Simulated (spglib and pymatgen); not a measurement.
This cell was written in a non-standard basis with a shifted origin.

```
Tm3(FeGe)4
1.0
    0.24081     3.30520    -7.03471
    6.61977     3.51159    -2.59222
   -3.98841    -8.91779     7.52360
Fe Ge Tm
4 4 3
Direct
  0.01562   0.62155   0.96716
  0.35734   0.26903   0.60384
  0.72066   0.26903   0.96716
  0.65230   0.62155   0.60384
  0.48946   0.44529   0.08848
  0.13060   0.72323   0.28550
  0.88350   0.44529   0.48252
  0.24236   0.16735   0.28550
  0.68648   0.94529   0.28550
  0.93278   0.07214   0.78550
  0.44018   0.81844   0.78550
```

Reduce this cell to its standard setting and name the space group.

Orthorhombic, point group mmm, Pearson symbol oI22; the primitive cell holds 11 atoms. Sites, in one of the equivalent choices of origin:

Space group Immm (No. 71); a = 4.134 Å, b = 6.766 Å, c = 13.379 Å, α = 90.00°, β = 90.00°, γ = 90.00°

| atom | site | symmetry | x | y | z |
|---|---|---|---|---|---|
| Tm | 2d | mmm | 0.0000 | 0.5000 | 0.0000 |
| Tm | 4i | mm2 | 0.0000 | 0.0000 | 0.1269 |
| Fe | 8l | m.. | 0.0000 | 0.1817 | 0.3237 |
| Ge | 4j | mm2 | 0.0000 | 0.5000 | 0.2221 |
| Ge | 4h | m2m | 0.5000 | 0.1970 | 0.0000 |

Coordinates from mp-1095685 of the Materials Project (computed, not measured). By spglib and pymatgen, symprec 0.01 Å.
